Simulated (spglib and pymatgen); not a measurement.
Film: NaScTl2F6, Fm-3m (No. 225), a = b = c = 8.7514 Å, α = β = γ = 90.00°.

Substrate: MgO, Fm-3m (No. 225), a = b = c = 4.1940 Å, α = β = γ = 90.00°; face (001).

### Question
Find a small coincidence cell for low-index faces of NaScTl2F6 on MgO (001), and its misfit.

### Answer
Several could match; the one computed here: lattice matching after Zur and McGill, cells up to 250 Å², about 3 % in length and 1 % in angle, strain as put on the film; geometry alone, chemistry at the interface ignored.

```tsv
film face	film meshes	substrate meshes	area (Å²)	side 1 (Å)	side 2 (Å)	angle (°)	strain 1 (%)	strain 2 (%)
(001)	2	9	79.2	8.90	8.90	90.0	+1.7	+1.7
(110)	none	–	–	–	–	–	–	–
(111)	none	–	–	–	–	–	–	–
(211)	none	–	–	–	–	–	–	–
```

MgO: Structure: Materials Project mp-1265, relaxed with DFT.

Structure: Materials Project mp-1205541, relaxed with DFT. By spglib and pymatgen, symprec 0.01 Å.
